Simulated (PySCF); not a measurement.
Ligand exchange on a metal centre used in film growth or etching (Nb OH-NH2). Isolated molecules, 0 K electronic values unless said otherwise. One relaxed conformer stands for each flexible species; it need not be the lowest.

The charge on the central atom (Mulliken) from two functionals at the same geometries (PBE-D3(BJ)/def2-SVP), both in PySCF: PBE-D3(BJ)/def2-TZVP and B3LYP-D3(BJ)/def2-TZVP. B3LYP has the VWN-RPA correlation part, as in Gaussian. 

| species | B3LYP-D3(BJ)/def2-TZVP (e) |
|---|---|
| 0 of 5 OH replaced by NH2 ([Nb(OH)5]) | 1.91 |
| 1 of 5 OH replaced by NH2 | 1.87 |
| 2 of 5 OH replaced by NH2 ([Nb(OH)3(NH2)2]) | 1.90 |
| 3 of 5 OH replaced by NH2 | 1.98 |
| 4 of 5 OH replaced by NH2 ([Nb(OH)(NH2)4]) | 1.87 |
| 5 of 5 OH replaced by NH2 | 1.85 |

Q: What does PBE-D3(BJ)/def2-TZVP give for each?

A: 
- 0 of 5 OH replaced by NH2 ([Nb(OH)5]): 1.66
- 1 of 5 OH replaced by NH2: 1.61
- 2 of 5 OH replaced by NH2 ([Nb(OH)3(NH2)2]): 1.63
- 3 of 5 OH replaced by NH2: 1.69
- 4 of 5 OH replaced by NH2 ([Nb(OH)(NH2)4]): 1.61
- 5 of 5 OH replaced by NH2: 1.59
Over these rows, drawn at random from the members with no instability flagged (it was tested for open shells, ions and some series alone), PBE minus B3LYP-D3(BJ): mean -0.26 e, from -0.29 e to -0.25 e.
